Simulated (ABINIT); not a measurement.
ABINIT 10.0.3, DFT, PBE, plane waves, JTH v2.0 PBE PAW: KSe (from the phase in space group 225, mp-1059621), 2 atoms. Basis and mesh were picked for this test and aren't claimed converged.

```json
{
  "cell": "4.77, 4.77, 4.77 Å; 60, 60, 60°",
  "task": "scf",
  "ecut": "15 Ha",
  "pawecutdg": "30 Ha",
  "nband": "16",
  "k mesh (ngkpt)": "6×6×6",
  "shiftk": "0×0×0",
  "nstep": "100",
  "tolvrs": "1e-09",
  "occopt": "7",
  "tsmear": "0.002 Ha",
  "diemac": "12",
  "prtwf": "0",
  "prtden": "0",
  "iscf": "17 (default)",
  "npulayit": "7 (default)",
  "diemix": "0.7 (default)",
  "dielng": "1.07748 (default)",
  "kptopt": "1 (default)",
  "k-points after symmetry": "16",
  "bands": "16",
  "symmetry_operations": "48"
}
```

Settings of this run: paral_kgb = 1, np_spkpt = 2, npband = 1, npfft = 1, bandpp = 16, wfoptalg = 111, rmm_diis = 0, nline = 8, istwfk = *1; 2 ranks.

```
iteration  deltaE (Ha)     residm      nres2
---------  -----------  ---------  ---------
1           -3.798E+01  3.025E-02  5.283E-01
2           -1.499E-01  7.896E-03  2.887E-01
3            5.788E-01  7.180E+01  1.381E+01
4           -5.806E-01  1.898E-03  1.534E-01
5            1.623E-01  7.766E+01  7.902E-01
6           -1.629E-01  6.357E-04  1.318E-01
7            1.134E-01  8.060E+01  3.144E-01
8           -1.134E-01  2.125E-04  9.366E-02
9            5.467E-01  8.132E+01  4.359E+00
10          -3.452E-01  6.870E+01  7.197E-01
11          -1.663E-01  7.556E+01  1.411E-02
12          -3.348E-02  7.601E+01  1.046E-01
13           7.318E-03  7.108E+01  8.186E-02
14           1.354E-02  7.636E+01  6.667E-02
…                    …          …          …
51           5.536E-02  7.615E+01  3.979E-01
52          -6.091E-02  4.765E+01  2.400E-02
53          -5.235E-02  7.293E+01  9.479E-02
54           5.436E-02  7.887E+01  5.501E-02
55          -7.190E-02  6.893E+01  1.021E-01
56           5.161E-04  4.999E+01  9.722E-02
57          -1.641E-03  6.960E+01  1.117E-01
58           4.762E-03  6.569E+01  8.444E-02
…                    …          …          …
93           1.088E-02  7.864E+01  8.842E-02
94          -2.287E-03  7.502E+01  1.302E-01
95          -1.361E-02  7.208E+01  1.273E-01
96           1.332E-02  7.623E+01  1.148E-01
97          -1.502E-02  6.893E+01  1.135E-01
98           6.873E-02  7.085E+01  5.902E-01
99           2.075E-02  6.709E+01  3.767E-02
100          8.997E-02  5.835E+01  4.436E-01
```

It was not converged within nstep = 100 iterations.

Question: Which change of settings makes this cycle converge?

Answer: One answer among several that fit: wfoptalg = 114, istwfk = set by the k-point (default) (9 SCF iterations), all else kept. Counts are of single runs.
